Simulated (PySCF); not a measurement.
Gas-phase reaction: 4 Si(CH3)4 ⇌ 2 vinylsilane + Si2H6 + 3 C4H10 (n-butane)

Energies from PySCF, thermal terms from the rigid-rotor harmonic-oscillator model, ideal gas at 1 bar. † marks an energy on the PBE0/def2-TZVP geometry and frequencies; other levels use their own. 6-31G* has spherical d functions here. All species are closed-shell singlets. B3LYP is the form with VWN-RPA correlation.

PBE0/def2-TZVP gives ΔH°(298 K) = 728 kJ.

**Question.** What do PBE0/def2-SVP†, HF/6-31G*, B3LYP/6-31G* give?

**Answer.** PBE0/def2-SVP†: 671 kJ; HF/6-31G*: 569 kJ; B3LYP/6-31G*: 593 kJ. For scale, ΔH°(298 K) is 728 kJ at this level, 761 kJ at ωB97M-V/def2-TZVP†, and runs from 569 to 775 kJ over the 17 levels computed († marks an energy on the PBE0/def2-TZVP geometry).
